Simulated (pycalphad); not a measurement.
CALPHAD calculation (pycalphad, COST 507 light-alloy database (1999)), 1 atm. These are 1990s assessments: newer ones move some temperatures and phases. Phase fractions are per mole of atoms. Kinetics are ignored, which matters at the lower temperatures.

Q: Give the equilibrium state of Nb-51.8Ti (at.%) at 1927 °C.

A: 
```
T = 2200.00 K, P = 101325 Pa, N = 1 mol of atoms
G = -154802 J/mol, H = 66330 J/mol, S = 100.51 J/(mol K)  (SER reference)
chemical potentials (J/mol): Nb -156293, Ti -153414
phase             fraction      x(Nb)      x(Ti)
BCC_A2              0.9241     0.4923     0.5077
LIQUID              0.0759     0.3564     0.6436
```

Q: Give the equilibrium state of Nb-51.8Ti (at.%) at 527 °C.

A: 
```
T = 800.00 K, P = 101325 Pa, N = 1 mol of atoms
G = -34736 J/mol, H = 16653 J/mol, S = 64.24 J/(mol K)  (SER reference)
chemical potentials (J/mol): Nb -37157, Ti -32482
phase             fraction      x(Nb)      x(Ti)
BCC_A2              0.6484     0.7354     0.2646
HCP_A3              0.3516     0.0147     0.9853
```

BCC_A2 is bcc; HCP_A3 is hcp.
